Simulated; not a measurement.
Input and output of a relaxation of the atoms for the (101) slab of PbS (cut from a parent of space group no. 225; 16 atoms in the cell).

Level of theory: PBE, PAW files (plane waves).

The change in words: atoms moved at random; relax: default → atoms; relax.f_tol: default → 0.005 eV/Å; width narrowed by the program to 0.1860 eV. Reference geometry:
```yaml
crystal:
  lattice:
    - [5.94000, 0.00000, 0.00000]
    - [0.00000, 8.40043, 0.00000]
    - [0.00000, 0.00000, 16.30030]
  atoms:
    - { symbol: Pb, position: [0.99608, 0.61908, 0.43482] }
    - { symbol: Pb, position: [0.49309, 0.38150, 0.30602] }
    - { symbol: Pb, position: [0.99585, 0.11804, 0.43381] }
    - { symbol: Pb, position: [0.50215, 0.87497, 0.30922] }
    - { symbol: Pb, position: [0.00868, 0.12527, 0.69440] }
    - { symbol: Pb, position: [0.48536, 0.87841, 0.56724] }
    - { symbol: Pb, position: [0.00290, 0.62335, 0.69287] }
    - { symbol: Pb, position: [0.50464, 0.37139, 0.56584] }
    - { symbol: S, position: [0.99603, 0.87194, 0.30485] }
    - { symbol: S, position: [0.51061, 0.11896, 0.43301] }
    - { symbol: S, position: [0.99465, 0.38525, 0.30600] }
    - { symbol: S, position: [0.49740, 0.63020, 0.43386] }
    - { symbol: S, position: [0.01126, 0.37819, 0.56571] }
    - { symbol: S, position: [0.49436, 0.62564, 0.69195] }
    - { symbol: S, position: [0.00078, 0.86866, 0.56456] }
    - { symbol: S, position: [0.50614, 0.12915, 0.69585] }
```

Reference input (self-consistent single point, DFT, PBE, plane waves, PAW files): kpoints.mp_grid.grid = 3 2 1; hamiltonian.xc = pbe; hamiltonian.pseudopotentials = {kind: paw} (the program's default PAW files); scf.occupations.method = cold; scf.occupations.width = 0.272 eV. This run's input differs from it in these lines:

Input for the program:
```diff
@@ -6,18 +6,18 @@
   atoms:
-    - { symbol: Pb, position: [-0.00392300, 0.61908100, 0.43482100] }
-    - { symbol: Pb, position: [0.49309200, 0.38149600, 0.30602000] }
-    - { symbol: Pb, position: [-0.00414600, 0.11804400, 0.43381100] }
-    - { symbol: Pb, position: [0.50215100, 0.87496700, 0.30921700] }
-    - { symbol: Pb, position: [0.00868400, 0.12527500, 0.69440200] }
-    - { symbol: Pb, position: [0.48535900, 0.87840700, 0.56723900] }
-    - { symbol: Pb, position: [0.00290100, 0.62335300, 0.69287000] }
-    - { symbol: Pb, position: [0.50464300, 0.37138800, 0.56584400] }
-    - { symbol: S, position: [-0.00396600, 0.87193500, 0.30485200] }
-    - { symbol: S, position: [0.51061100, 0.11896100, 0.43300900] }
-    - { symbol: S, position: [-0.00534900, 0.38524900, 0.30599500] }
-    - { symbol: S, position: [0.49739900, 0.63020000, 0.43385900] }
-    - { symbol: S, position: [0.01125800, 0.37819400, 0.56571000] }
-    - { symbol: S, position: [0.49435700, 0.62564000, 0.69195000] }
-    - { symbol: S, position: [0.00078500, 0.86865900, 0.56455500] }
-    - { symbol: S, position: [0.50614300, 0.12915100, 0.69584700] }
+    - { symbol: Pb, position: [-0.00806600, 0.62063200, 0.43532900] }
+    - { symbol: Pb, position: [0.49643700, 0.37894500, 0.30813500] }
+    - { symbol: Pb, position: [-0.00223200, 0.11630800, 0.43493800] }
+    - { symbol: Pb, position: [0.50082600, 0.87669400, 0.30820700] }
+    - { symbol: Pb, position: [0.00651900, 0.12821700, 0.69161900] }
+    - { symbol: Pb, position: [0.48726200, 0.87516800, 0.56775700] }
+    - { symbol: Pb, position: [0.00388600, 0.62186600, 0.69488400] }
+    - { symbol: Pb, position: [0.50169300, 0.37298400, 0.56649200] }
+    - { symbol: S, position: [0.00176400, 0.87572800, 0.30316400] }
+    - { symbol: S, position: [0.50410100, 0.12239900, 0.43305100] }
+    - { symbol: S, position: [-0.00690200, 0.38382000, 0.30689500] }
+    - { symbol: S, position: [0.49784800, 0.62878600, 0.43346700] }
+    - { symbol: S, position: [0.01252200, 0.38224000, 0.56494900] }
+    - { symbol: S, position: [0.49263700, 0.62266700, 0.69243500] }
+    - { symbol: S, position: [0.00445800, 0.86693400, 0.56412000] }
+    - { symbol: S, position: [0.50724600, 0.12661100, 0.69455900] }
 kpoints:
@@ -29,2 +29,4 @@
   occupations: { method: cold, width: 0.272 }
+relax:
+  f_tol: 0.005
 output:
```

Log, with long lists cut:

```
   [... SCF lines of the steps left out ...]
relax step   1: F+E_penalty+E_count = -102493.35069220 eV  Δ(F+E_penalty+E_count) = +0.000e0 eV  max|allowed force component| = 1.223e0 eV/Å  Δτ_max = 0.0000 Å  (14 SCF iters, dr2 threshold 6.25e-7 eV, accepted)
relax step   2: F+E_penalty+E_count = -102494.40676112 eV  Δ(F+E_penalty+E_count) = -1.056e0 eV  max|allowed force component| = 3.062e-1 eV/Å  Δτ_max = 0.1948 Å  (8 SCF iters, dr2 threshold 9.34e-5 eV, accepted)
   [... lines left out ...]
relax step   7: F+E_penalty+E_count = -102494.54628034 eV  Δ(F+E_penalty+E_count) = -2.677e-4 eV  max|allowed force component| = 2.029e-3 eV/Å  Δτ_max = 0.0241 Å  (9 SCF iters, accepted)
relax step   8: F+E_penalty+E_count = -102494.54630104 eV  Δ(F+E_penalty+E_count) = -2.070e-5 eV  max|allowed force component| = 1.608e-3 eV/Å  Δτ_max = 0.0061 Å  (8 SCF iters, accepted)
relax step   9: F+E_penalty+E_count = -102494.54630771 eV  Δ(F+E_penalty+E_count) = -6.671e-6 eV  max|allowed force component| = 3.018e-3 eV/Å  Δτ_max = 0.0054 Å  (8 SCF iters, accepted)
Stability not checked (fill_not_monotonic)
Free energy (F): -102494.546308 eV
F+E_penalty+E_count: -102494.546308 eV  (lagrangian_ev)
Internal energy: -102494.546308 eV  (E = F + TS)
E sigma→0 (E₀):  -102494.546308 eV
Fermi energy:    2.539965 eV
Smearing:        width narrowed from 0.2720 eV (input) to 0.1860 eV after iteration 6, whose occupations did not sum to the number of electrons (Fermi level in …
--- Forces (eV/Å), atoms counted from 1 ---
  atom   1  Pb     0.00015671    -0.00062891    -0.00111864
  atom   2  Pb    -0.00100866    -0.00166842     0.00249571
  atom   3  Pb     0.00016759    -0.00028132    -0.00153699
   [... lines left out ...]
    - { symbol: S, position: [-0.00026379968846989676, 0.37498591535364295, 0.5848685187795146] }
    - { symbol: S, position: [0.4994764154374379, 0.624995766224798, 0.6916695417159389] }
    - { symbol: S, position: [-0.00026706725398041115, 0.8749721607825905, 0.5848643051113787] }
    - { symbol: S, position: [0.4996471076786845, 0.12498991204803711, 0.6916730388233828] }
```

The run converged. 

Summary of the result:
```
Item                                                       Result
------------------------------------------------  ---------------
Free energy E − TS (on the zero of these files)   -102494.5463 eV
Top of the valence band (on the code's own zero)          1.66 eV
Gap on the k-point mesh                                   1.50 eV
Pressure averaged over the cell with its vacuum         -0.01 GPa
Largest force (vector length)                          0.003 eV/Å
Relaxation steps                                                9
```

The starting cell has typed, rounded lattice constants, without a prior relaxation at this level. The slab is cut from that crystal, and its faces start unrelaxed. Its atoms were displaced at random. For this run, on top of that: atoms moved at random. Spin-orbit coupling is off. Spin polarisation is off, though cut faces can carry moments; a gap of a slab can lie between surface states.

Cost on one core of a shared machine: roughly 3 min.
